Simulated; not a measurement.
Species: AlF, charge 0, singlet. AlF (SMILES [F][Al]).
B3LYP-D3(BJ)/def2-TZVP minimum from the program:
```
Al
F 1 1.6716
```

Hartree-Fock and CCSD correlation energies in hartree. Radicals and triplets start from unrestricted determinants; spin-orbit coupling is neglected. Cores are frozen in correlated methods. No relativity.

```csv
basis,X,E(HF),"E(corr, CCSD)"
cc-pV(T+d)Z,3,-341.47237,-0.31976
cc-pV(Q+d)Z,4,-341.48490,-0.34511
cc-pV(5+d)Z,5,-341.48747,withheld
```

Fit E(corr) = E∞ + A/X³ to X = 3 and 4, predict X = 5, and compare with the run.

A = (-0.31976 - (-0.34511))/(1/27 - 1/64) = 1.1839; E∞ = -0.34511 - A/64 = -0.36361; at X = 5, E∞ + A/125 = -0.35414. The run gave -0.35469, 0.55 mEh below the prediction. The same form on X = 4 and 5 gives E∞ = -0.36474, 1.13 mEh below the first estimate.
